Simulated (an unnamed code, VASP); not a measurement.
## Cross-check of Ti3AlN4 (TiN(111)/AlN(0001) capacitor, 2 bilayers of AlN) between VASP and the unnamed code

Aim: how closely do two programs agree when they are given the same cell, functional and k mesh? Of the first pair: The structure shown is the start of the unnamed-code relaxation below; VASP solves that cell, so the two are compared at the walk's first step.

Method: plane waves, with VASP 6.6.1 beside it; PBE, in the unnamed code.

### Step 1. Set-up

The cell holds 64 atoms: 24 Ti, 32 N and 8 Al. Cell: a = 6.160 Å, b = 6.160 Å, c = 19.400 Å, α = 90.0°, β = 90.0°, γ = 120.0°. It derives from AlN (wurtzite AlN). Six (111) layers of rock-salt TiN and 2 wurtzite bilayers of AlN on one nitrogen lattice, 2 x 2 surface cells of 3.08 A, periodic; (so at first; earlier steps may have moved the atoms), displaced by a Gaussian of 0.015 A. Lattice constants are starting values near those of PBE. The structure's axis is c.

Structure file:

```xyz
64
Lattice="6.1600 0.0000 0.0000 -3.0800 5.3347 0.0000 0.0000 0.0000 19.4000" Properties=species:S:1:pos:R:3 pbc="T T T"
Ti   -0.0063    1.7774    1.1679
Ti    3.0875    5.3160    3.5842
Ti    1.5406    0.8723    6.0082
Ti   -0.0112    1.7784    8.3868
Ti    3.0749    5.3312   10.7905
Ti    1.5360    0.9226   13.1635
Ti   -1.5524    4.4469    1.2150
Ti   -1.5335    2.6865    3.5906
Ti   -0.0063    3.5545    5.9995
Ti   -1.5502    4.4240    8.4080
Ti    4.6142    2.6684   10.7835
Ti    0.0104    3.5260   13.1972
Ti    3.0857    1.7750    1.2175
Ti    3.0630    0.0065    3.5954
Ti    4.6092    0.8804    5.9952
Ti    3.0759    1.7705    8.3895
Ti    3.0647    0.0065   10.7951
Ti    4.6313    0.8742   13.2166
Ti    1.5892    4.4601    1.2269
Ti    1.5490    2.6674    3.5966
Ti    3.0968    3.5524    6.0262
Ti    1.5329    4.4268    8.4019
Ti    1.6016    2.6797   10.8231
Ti    3.0745    3.5433   13.2060
N     1.5646    0.8622    2.3874
N    -0.0136    1.7865    4.8345
N     3.0710    5.3345    7.2176
N     1.5376    0.8930    9.5852
N    -0.0178    1.7569   11.9977
N     0.0017    0.0055   14.4204
N     0.0082    1.7735   16.9116
N    -0.0051    0.0092    0.0008
N    -0.0057    3.5508    2.3988
N    -1.5324    4.4488    4.7722
N     4.6249    2.6367    7.2007
N     0.0111    3.5467    9.6127
N    -1.5162    4.4057   11.9987
N    -1.5412    2.6797   14.4187
N    -1.5217    4.4386   16.9054
N    -1.5189    2.6413    0.0155
N     4.5849    0.9065    2.4058
N     3.1188    1.8057    4.8065
N    -0.0084    5.3212    7.1912
N     4.6061    0.9274    9.5780
N     3.0863    1.7902   12.0189
N    -0.0265    5.3330   14.3925
N     3.0953    1.7560   16.9127
N    -0.0038    5.3115   19.3688
N     3.0736    3.5669    2.4104
N     1.5089    4.4548    4.8064
N     1.5333    2.6485    7.2141
N     3.0913    3.5601    9.6075
N     1.5102    4.4511   12.0117
N     1.5353    2.6585   14.4173
N     1.5477    4.4581   16.9094
N     1.5494    2.6818    0.0114
Al    0.0075    1.7656   14.9799
Al    6.1319    0.0260   17.5021
Al   -1.5460    4.4248   15.0005
Al   -1.5342    2.6758   17.4831
Al    3.0641    1.7871   14.9772
Al    3.0875    0.0019   17.4586
Al    1.5600    4.4501   14.9731
Al    1.5182    2.6623   17.4854
```

### Step 2. The unnamed code: relaxation, PBE

The unnamed code runs on its default PAW (the set named soft_2) files.

The two programs are compared at the cell with which this relaxation starts, whose forces are those of its first step.

input.yaml reads:

```yaml
crystal:
  lattice:
    - [6.16, 0.0, 0.0]
    - [-3.08, 5.33472, 0.0]
    - [0.0, 0.0, 19.4]
  atoms:
    - { symbol: Ti, position: [0.16557, 0.33318, 0.0602] }
    - { symbol: "N", position: [0.33481, 0.16162, 0.12306] }
    - { symbol: Ti, position: [0.99947, 0.9965, 0.18475] }
    - { symbol: "N", position: [0.16523, 0.33488, 0.2492] }
    - { symbol: Ti, position: [0.33186, 0.16352, 0.3097] }
    - { symbol: "N", position: [0.99852, 0.99995, 0.37204] }
    - { symbol: Ti, position: [0.16486, 0.33336, 0.43231] }
    - { symbol: "N", position: [0.33331, 0.16739, 0.49408] }
    - { symbol: Ti, position: [0.99884, 0.99934, 0.55621] }
    - { symbol: "N", position: [0.16178, 0.32934, 0.61844] }
    - { symbol: Ti, position: [0.33582, 0.17294, 0.67853] }
    - { symbol: "N", position: [0.0008, 0.00104, 0.74332] }
    - { symbol: Al, position: [0.1667, 0.33096, 0.77216] }
    - { symbol: "N", position: [0.16755, 0.33245, 0.87173] }
    - { symbol: Al, position: [0.99788, 0.00487, 0.90217] }
    - { symbol: "N", position: [4.0e-05, 0.00172, 4.0e-05] }
    - { symbol: Ti, position: [0.16477, 0.83358, 0.06263] }
    - { symbol: "N", position: [0.33188, 0.66561, 0.12365] }
    - { symbol: Ti, position: [0.00285, 0.50359, 0.18508] }
    - { symbol: "N", position: [0.16821, 0.83394, 0.24599] }
    - { symbol: Ti, position: [0.33213, 0.66629, 0.30925] }
    - { symbol: "N", position: [0.99793, 0.49426, 0.37117] }
    - { symbol: Ti, position: [0.16299, 0.82929, 0.4334] }
    - { symbol: "N", position: [0.33421, 0.66483, 0.4955] }
    - { symbol: Ti, position: [0.99916, 0.50019, 0.55585] }
    - { symbol: "N", position: [0.16679, 0.82586, 0.61849] }
    - { symbol: Ti, position: [0.33217, 0.66095, 0.68027] }
    - { symbol: "N", position: [0.00097, 0.50232, 0.74323] }
    - { symbol: Al, position: [0.16374, 0.82944, 0.77322] }
    - { symbol: "N", position: [0.16898, 0.83203, 0.87141] }
    - { symbol: Al, position: [0.00173, 0.50159, 0.90119] }
    - { symbol: "N", position: [0.00098, 0.49511, 0.0008] }
    - { symbol: Ti, position: [0.66729, 0.33272, 0.06276] }
    - { symbol: "N", position: [0.82926, 0.16993, 0.12401] }
    - { symbol: Ti, position: [0.49785, 0.00122, 0.18533] }
    - { symbol: "N", position: [0.67554, 0.33849, 0.24776] }
    - { symbol: Ti, position: [0.83076, 0.16503, 0.30903] }
    - { symbol: "N", position: [0.49737, 0.99746, 0.37068] }
    - { symbol: Ti, position: [0.66527, 0.33188, 0.43245] }
    - { symbol: "N", position: [0.83466, 0.17384, 0.49371] }
    - { symbol: Ti, position: [0.49812, 0.00122, 0.55645] }
    - { symbol: "N", position: [0.66882, 0.33558, 0.61953] }
    - { symbol: Ti, position: [0.83377, 0.16387, 0.68127] }
    - { symbol: "N", position: [0.49554, 0.99968, 0.74188] }
    - { symbol: Al, position: [0.66492, 0.335, 0.77202] }
    - { symbol: "N", position: [0.66707, 0.32916, 0.87179] }
    - { symbol: Al, position: [0.50139, 0.00036, 0.89993] }
    - { symbol: "N", position: [0.49721, 0.99565, 0.99839] }
    - { symbol: Ti, position: [0.67602, 0.83606, 0.06324] }
    - { symbol: "N", position: [0.83327, 0.66862, 0.12425] }
    - { symbol: Ti, position: [0.50147, 0.50001, 0.18539] }
    - { symbol: "N", position: [0.66248, 0.83505, 0.24775] }
    - { symbol: Ti, position: [0.83567, 0.6659, 0.31063] }
    - { symbol: "N", position: [0.49715, 0.49647, 0.37186] }
    - { symbol: Ti, position: [0.66376, 0.82981, 0.43309] }
    - { symbol: "N", position: [0.83551, 0.66735, 0.49523] }
    - { symbol: Ti, position: [0.51116, 0.50231, 0.55789] }
    - { symbol: "N", position: [0.66234, 0.83436, 0.61916] }
    - { symbol: Ti, position: [0.83121, 0.6642, 0.68072] }
    - { symbol: "N", position: [0.4984, 0.49833, 0.74316] }
    - { symbol: Al, position: [0.67034, 0.83418, 0.77181] }
    - { symbol: "N", position: [0.66909, 0.83567, 0.87162] }
    - { symbol: Al, position: [0.49599, 0.49905, 0.90131] }
    - { symbol: "N", position: [0.50287, 0.5027, 0.00059] }
kpoints:
  mp_grid: { grid: [4, 4, 1] }
hamiltonian:
  xc: pbe
scf:
  occupations: { method: fermi_dirac, width: 0.1 }
output:
  forces: true
relax:
  f_tol: 0.04
  max_steps: 150
  cell: { fix: [a, b, alpha, beta, gamma] }
```

Launch:

```bash
> dft run input.yaml --threads 9 --pin off --max-ram 76800MiB --backend cuda --events-out ev --progress --plain --runs-dir out
```

Numbers of over 12 decimals in the logs are rounded to 6 here.

The program printed:

```text
Engine: dft, x86_64-unknown-linux-gnu
Pseudopotentials: kind: paw
Pseudopotential: Ti, paw, valence charge 12, recommended cutoff 420 eV (normal), Ti.paw
Pseudopotential: N, paw, valence charge 5, recommended cutoff 420 eV (normal), N.paw
Pseudopotential: Al, paw, valence charge 3, recommended cutoff 420 eV (normal), Al.paw
Functional definition: PBE
  parameter kappa = 0.804
  parameter beta = 0.066725
  exchange = pbe_x(kappa = kappa, mu = beta*pi^2/3)
  correlation = pbe_c(beta = beta)
concurrent solve slots: 5 of 9 are kept, ahead of what memory takes: no pass of the eigensolver takes more rounds on 5
device memory: the entry about to start is reckoned to put 13.1 GiB on a device that reports 58.8 GiB free
GPU FFT provider: cuFFT
GPU libraries: cuBLAS 13.8.2, cuFFT 12.4.0, cuSOLVER 12.3.4
Crystal: 64 atoms, lattice volume = 637.520 Å³
Basis set: ecut = 420 eV, 12467 PW (Γ), exchange–correlation on 90×90×270 points (8 copies of the dense FFT grid, shifted against one another)
Bands: 300, of which v1, the nominal top of the filled ones, is band 236 counted from 1 (235 counted from 0)
Symmetry: 1 space group operations
Space group: P1 (ITA 1), of the structure as read, at distance tolerance 8.6e-5 Å
k-points: 10 of 16 (time reversal used)
Non-local potential: Ti, projectors of the file, l = 0: 3, l = 1: 2, l = 2: 3, l = 3: 1
Non-local potential: N, projectors of the file, l = 0: 2, l = 1: 2, l = 2: 1
Non-local potential: Al, projectors of the file, l = 0: 2, l = 1: 2, l = 2: 1
PAW form: soft (Blöchl's): semilocal exchange-correlation on the pseudo side does not see the compensation charge
PAW one-centre angular grid: Ti, 590 points (default); XC on 64 Gauss nodes
PAW one-centre angular grid: N, 110 points (default); XC on 64 Gauss nodes
PAW one-centre angular grid: Al, 110 points (default); XC on 64 Gauss nodes
Initial density: superposition of atomic densities (neutral atoms: chi_scale 0, normalization atom), corrected by the library's trained network
Initial wavefunctions: pseudopotential atomic-orbital guess
GPU buffer pool allocated for 273375 grid points (all kernels)
GPU transforms: local potential and band sums: pruned to the plane-wave sphere, on 45×45×135
Functional: x = pbe(κ = 0.804, μ = 0.219515), c = pbe(β = 0.066725)
SCF iter   1: F=—  HF=-76672.441739 eV  |F-HF|=—  |Δ(HF+E_count)|=         —  Δρ=1.43e-2  dr2=2.36e1  ethr=1.77e-3  ⟨swp⟩=4.1  Hψ=11313  notcnv=0
preconditioner: auto → Kerker (q_TF=auto, 2.595 Å⁻¹)  [metal: Δε(μ)=0.021 eV  Ē_g=8.509 eV  σ=0.100 eV  W_gap=0.05  n_scr=202 (ndim 8)  ℏωp=24.6 eV  f_vac=0.000  D(μ)=22.56/eV (n_scr^D=176)]
SCF iter   2: F=—  HF=-76672.131178 eV  |F-HF|=—  |Δ(HF+E_count)|=   3.11e-1  Δρ=6.86e-3  dr2=8.54e0  ethr=1.77e-3  ⟨swp⟩=1.2  Hψ=3452  notcnv=0
SCF iter   3: F=—  HF=-76671.928901 eV  |F-HF|=—  |Δ(HF+E_count)|=   2.02e-1  Δρ=1.99e-3  dr2=6.74e-1  ethr=1.77e-3  ⟨swp⟩=1.0  Hψ=3000  notcnv=0
SCF iter   4: F=—  HF=-76671.886452 eV  |F-HF|=—  |Δ(HF+E_count)|=   4.24e-2  Δρ=9.79e-4  dr2=5.36e-2  ethr=1.43e-4  ⟨swp⟩=1.7  Hψ=3505  notcnv=0
SCF iter   5: F=—  HF=-76671.887703 eV  |F-HF|=—  |Δ(HF+E_count)|=   1.25e-3  Δρ=3.85e-4  dr2=9.87e-3  ethr=1.13e-5  ⟨swp⟩=2.0  Hψ=3849  notcnv=0
SCF iter   6: F=—  HF=-76671.890367 eV  |F-HF|=—  |Δ(HF+E_count)|=   2.66e-3  Δρ=1.81e-4  dr2=3.01e-3  ethr=2.09e-6  ⟨swp⟩=1.5  Hψ=3007  notcnv=0
SCF iter   7: F=—  HF=-76671.892124 eV  |F-HF|=—  |Δ(HF+E_count)|=   1.76e-3  Δρ=8.24e-5  dr2=7.10e-4  ethr=6.37e-7  ⟨swp⟩=2.0  Hψ=3037  notcnv=0
SCF iter   8: F=—  HF=-76671.884381 eV  |F-HF|=—  |Δ(HF+E_count)|=   7.74e-3  Δρ=3.40e-5  dr2=1.26e-4  ethr=1.50e-7  ⟨swp⟩=1.5  Hψ=3007  notcnv=0
SCF iter   9: F=—  HF=-76671.884355 eV  |F-HF|=—  |Δ(HF+E_count)|=   2.66e-5  Δρ=1.92e-5  dr2=3.78e-5  ethr=2.68e-8  ⟨swp⟩=2.0  Hψ=4073  notcnv=0
SCF iter  10: F=—  HF=-76671.886651 eV  |F-HF|=—  |Δ(HF+E_count)|=   2.30e-3  Δρ=1.57e-5  dr2=1.43e-5  ethr=8.01e-9  ⟨swp⟩=2.0  Hψ=4321  notcnv=0
SCF iter  11: F=—  HF=-76671.886649 eV  |F-HF|=—  |Δ(HF+E_count)|=   1.98e-6  Δρ=7.71e-6  dr2=2.24e-6  ethr=3.02e-9  ⟨swp⟩=2.0  Hψ=4210  notcnv=0
SCF iter  12: F=—  HF=-76671.886649 eV  |F-HF|=—  |Δ(HF+E_count)|=   3.82e-7  Δρ=3.78e-6  dr2=1.36e-7  ethr=4.75e-10  ⟨swp⟩=2.0  Hψ=4389  notcnv=0
SCF iter  13: F=-76671.886649 eV  HF=-76671.886649 eV  |F-HF|=9.55e-9  |Δ(HF+E_count)|=   2.08e-8  Δρ=1.19e-6  dr2=1.47e-8  ethr=2.12e-11  ⟨swp⟩=4.0  Hψ=8018  notcnv=0
SCF 1 converged in 13 iterations: F = -76671.886649 eV  dr2 = 1.47e-8
  greatest PAW one-centre occupation: 0.999 electrons in one spin orbital (limit 2), on the Ti atom at site 0 (counted from 0), in its partial waves of l = 0
[...]
k-point 9: bands = [... 232 lower, 14.3155, 14.3156, 14.4909, 14.4911, 14.5918, 14.5920, 14.8154, 14.8155, ... 60 higher]
--- Relaxed structure (8 steps of the walk, 8 accepted, 2 SCFs on fresh bases) ---
  F+E_penalty+E_count = -76678.30257497 eV   max|allowed force component| = 2.442e-3 eV/Å   (the final SCF, on the basis selected at the relaxed cell)
  cell:  # Å, volume = 649.9321 Å³
    - [6.16, 0, 0]
    - [-3.08, 5.33472, 0]
    - [0, 0, 19.777694]
  atoms:
    - { symbol: Ti, position: [0.166560, 0.332998, 0.060164] }
    - { symbol: N, position: [0.333189, 0.166297, 0.123543] }
    - { symbol: Ti, position: [0.999840, 0.999629, 0.184327] }
    - { symbol: N, position: [0.166518, 0.332963, 0.245702] }
    - { symbol: Ti, position: [0.333187, 0.166294, 0.306703] }
    - { symbol: N, position: [0.999852, 0.999630, 0.367640] }
    - { symbol: Ti, position: [0.166518, 0.332956, 0.427734] }
    - { symbol: N, position: [0.333187, 0.166295, 0.489155] }
    - { symbol: Ti, position: [0.999850, 0.999631, 0.552099] }
    - { symbol: N, position: [0.166516, 0.332962, 0.611958] }
    - { symbol: Ti, position: [0.333191, 0.166306, 0.665886] }
    - { symbol: N, position: [-0.000147274, -0.000369123, 0.747734] }
    - { symbol: Al, position: [0.166521, 0.332964, 0.785869] }
    - { symbol: N, position: [0.166523, 0.332965, 0.879480] }
    - { symbol: Al, position: [0.999857, -0.000367995, 0.914875] }
    - { symbol: N, position: [-0.000141126, -0.000366834, 0.00806562] }
    - { symbol: Ti, position: [0.166566, 0.832997, 0.060168] }
    - { symbol: N, position: [0.333187, 0.666297, 0.123542] }
    - { symbol: Ti, position: [-0.000160316, 0.499626, 0.184328] }
    - { symbol: N, position: [0.166518, 0.832963, 0.245702] }
    - { symbol: Ti, position: [0.333188, 0.666292, 0.306703] }
    - { symbol: N, position: [0.999851, 0.499630, 0.367639] }
    - { symbol: Ti, position: [0.166520, 0.832964, 0.427735] }
    - { symbol: N, position: [0.333184, 0.666297, 0.489155] }
    - { symbol: Ti, position: [0.999851, 0.499627, 0.552096] }
    - { symbol: N, position: [0.166521, 0.832963, 0.611965] }
    - { symbol: Ti, position: [0.333192, 0.666290, 0.665885] }
    - { symbol: N, position: [-0.000146388, 0.499629, 0.747734] }
    - { symbol: Al, position: [0.166522, 0.832964, 0.785869] }
    - { symbol: N, position: [0.166523, 0.832965, 0.879480] }
    - { symbol: Al, position: [-0.000142766, 0.499632, 0.914876] }
    - { symbol: N, position: [-0.00013912, 0.499631, 0.00806565] }
    - { symbol: Ti, position: [0.666558, 0.332979, 0.060168] }
    - { symbol: N, position: [0.833189, 0.166300, 0.123543] }
    - { symbol: Ti, position: [0.499840, -0.000388653, 0.184330] }
    - { symbol: N, position: [0.666517, 0.332963, 0.245702] }
    - { symbol: Ti, position: [0.833192, 0.166300, 0.306703] }
    - { symbol: N, position: [0.499853, 0.999630, 0.367640] }
    - { symbol: Ti, position: [0.666517, 0.332966, 0.427735] }
    - { symbol: N, position: [0.833185, 0.166297, 0.489155] }
    - { symbol: Ti, position: [0.499861, -0.000366008, 0.552099] }
    - { symbol: N, position: [0.666523, 0.332962, 0.611959] }
    - { symbol: Ti, position: [0.833192, 0.166301, 0.665887] }
    - { symbol: N, position: [0.499857, 0.999632, 0.747734] }
    - { symbol: Al, position: [0.666522, 0.332963, 0.785870] }
    - { symbol: N, position: [0.666523, 0.332966, 0.879481] }
    - { symbol: Al, position: [0.499856, -0.00036687, 0.914876] }
    - { symbol: N, position: [0.499859, 0.999637, 1.008066] }
    - { symbol: Ti, position: [0.666564, 0.832983, 0.060167] }
    - { symbol: N, position: [0.833187, 0.666298, 0.123543] }
    - { symbol: Ti, position: [0.499834, 0.499616, 0.184327] }
    - { symbol: N, position: [0.666518, 0.832961, 0.245702] }
    - { symbol: Ti, position: [0.833188, 0.666309, 0.306702] }
    - { symbol: N, position: [0.499852, 0.499629, 0.367640] }
    - { symbol: Ti, position: [0.666518, 0.832964, 0.427736] }
    - { symbol: N, position: [0.833188, 0.666296, 0.489155] }
    - { symbol: Ti, position: [0.499846, 0.499624, 0.552098] }
    - { symbol: N, position: [0.666520, 0.832967, 0.611959] }
    - { symbol: Ti, position: [0.833173, 0.666293, 0.665885] }
    - { symbol: N, position: [0.499856, 0.499631, 0.747732] }
    - { symbol: Al, position: [0.666520, 0.832965, 0.785870] }
    - { symbol: N, position: [0.666522, 0.832967, 0.879480] }
    - { symbol: Al, position: [0.499857, 0.499633, 0.914876] }
    - { symbol: N, position: [0.499857, 0.499635, 0.00806568] }
```

Run time: 28 s. Hardware: 1 × NVIDIA H100 80GB HBM3 with 9 threads of AMD EPYC 7R13 (Zen 3), shared host; peak memory 1.3 GiB.

(Part 1 of 2 ends here.)

[Lines on the potential files, build, host, timing and source positions are cut from VASP's logs without a mark.]

[Logs are printed without paths, hosts, clocks, repeated set-up lines and the standing remarks that a program may print on its own settings, such as how far it seeks lower states.]

[Hosts, paths, dates, database ids (printed as entryN), source tags and the programs' standing remarks are cut or masked in the printed files.]

[VASP runs that did not converge can be left out without a line of their own.]
